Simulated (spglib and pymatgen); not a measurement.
```
CELL_PARAMETERS angstrom
      6.93184     0.00000     0.00000
      0.00000     7.26002     0.00000
      0.00000     0.00000     7.37408
ATOMIC_POSITIONS crystal
  Na 0.24700 0.28670 0.32400
  Na 0.75300 0.71330 0.32400
  Na 0.74700 0.21330 0.67600
  Na 0.25300 0.78670 0.67600
  Na 0.50000 0.00000 0.03340
  Na 0.00000 0.50000 0.96660
  Be 0.00000 0.50000 0.56660
  Be 0.50000 0.00000 0.43340
  Al 0.00000 0.00000 0.03320
  Al 0.50000 0.50000 0.96680
  Si 0.76450 0.30060 0.25960
  Si 0.23550 0.69940 0.25960
  Si 0.26450 0.19940 0.74040
  Si 0.73550 0.80060 0.74040
  O  0.04470 0.80360 0.16880
  O  0.95530 0.19640 0.16880
  O  0.54470 0.69640 0.83120
  O  0.45530 0.30360 0.83120
  O  0.17150 0.58840 0.44150
  O  0.82850 0.41160 0.44150
  O  0.67150 0.91160 0.55850
  O  0.32850 0.08840 0.55850
  O  0.79720 0.95880 0.89420
  O  0.20280 0.04120 0.89420
  O  0.29720 0.54120 0.10580
  O  0.70280 0.45880 0.10580
  O  0.41590 0.83830 0.29430
  O  0.58410 0.16170 0.29430
  O  0.91590 0.66170 0.70570
  O  0.08410 0.33830 0.70570
```

Convert this structure to an XYZ file.


```xyz
30
Lattice="6.9318 0.0000 0.0000 0.0000 7.2600 0.0000 0.0000 0.0000 7.3741" Properties=species:S:1:pos:R:3 pbc="T T T"
Na     1.7122     2.0814     2.3892
Na     5.2197     5.1786     2.3892
Na     5.1781     1.5486     4.9849
Na     1.7538     5.7115     4.9849
Na     3.4659     0.0000     0.2463
Na     0.0000     3.6300     7.1278
Be     0.0000     3.6300     4.1782
Be     3.4659     0.0000     3.1959
Al     0.0000     0.0000     0.2448
Al     3.4659     3.6300     7.1293
Si     5.2994     2.1824     1.9143
Si     1.6324     5.0777     1.9143
Si     1.8335     1.4476     5.4598
Si     5.0984     5.8124     5.4598
O      0.3099     5.8342     1.2447
O      6.6220     1.4259     1.2447
O      3.7758     5.0559     6.1293
O      3.1561     2.2041     6.1293
O      1.1888     4.2718     3.2557
O      5.7430     2.9882     3.2557
O      4.6547     6.6182     4.1184
O      2.2771     0.6418     4.1184
O      5.5261     6.9609     6.5939
O      1.4058     0.2991     6.5939
O      2.0601     3.9291     0.7802
O      4.8717     3.3309     0.7802
O      2.8830     6.0861     2.1702
O      4.0489     1.1739     2.1702
O      6.3489     4.8040     5.2039
O      0.5830     2.4561     5.2039
```

Structure: Materials Project mp-556258, relaxed with DFT. Analysis: spglib and pymatgen, 0.01 Å.
